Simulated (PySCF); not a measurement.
From computed data to an observable: entropy of an ideal gas

C2H3BO3, SMILES O=C1COB1O.

Geometry optimised at PBE-D3(BJ)/def2-SVP. The structure was generated by enumeration, and PubChem lists no compound with its InChIKey, so it may never have been made. The values are those of a single conformer.

PBE-D3(BJ)/def2-SVP run with PySCF gives the harmonic wavenumbers 152, 246, 277, 487, 488, 597, 631, 678, 896, 906, 941, 978, 1117, 1153, 1259, 1396, 1514, 1839, 2971, 3042, 3768 cm⁻¹ and the rotational temperatures 0.2817, 0.1643, 0.1053 K. The molar mass is 85.85 g/mol, the symmetry number 1, the spin multiplicity 1.

Work out the entropy at 298.15 K and 1 atm in the rigid-rotor, harmonic-oscillator model.


Translation (Sackur–Tetrode at 1 atm): S = R[1.5 ln M + 2.5 ln T − 1.16487] = 164.3 J/(mol K).
Rotation: q = (√π/σ) T^1.5/√(θA θB θC) = 131000, S = R[ln q + 3/2] = 110.4 J/(mol K).
Vibration: with u = 1.4388 ν/T, each mode gives R[u/(e^u − 1) − ln(1 − e^−u)]:
```
ν (cm⁻¹)  modes     u  S (J/(mol K))
--------  -----  ----  -------------
152           1  0.73          11.08
246           1  1.19           7.36
277           1  1.34           6.49
487           1  2.35           2.89
488           1  2.35           2.88
597           1  2.88           1.90
631           1  3.05           1.67
678           1  3.27           1.39
896           1  4.32           0.59
906           1  4.37           0.57
941           1  4.54           0.50
978           1  4.72           0.43
1117          1  5.39           0.24
1153          1  5.56           0.21
1259          1  6.08           0.14
1396          1  6.74           0.08
1514          1  7.31           0.05
1839          1  8.87           0.01
```
The stiffer modes add less than 0.005 each. Sum 38.5 J/(mol K).
Spin: R ln 1 = 0.0 J/(mol K).
Total 313.2 J/(mol K); the program's own thermochemistry gives 313.2. Translation makes up 52 % and vibration 12 %. Anharmonicity, hindered rotation and orbital degeneracy are left out.
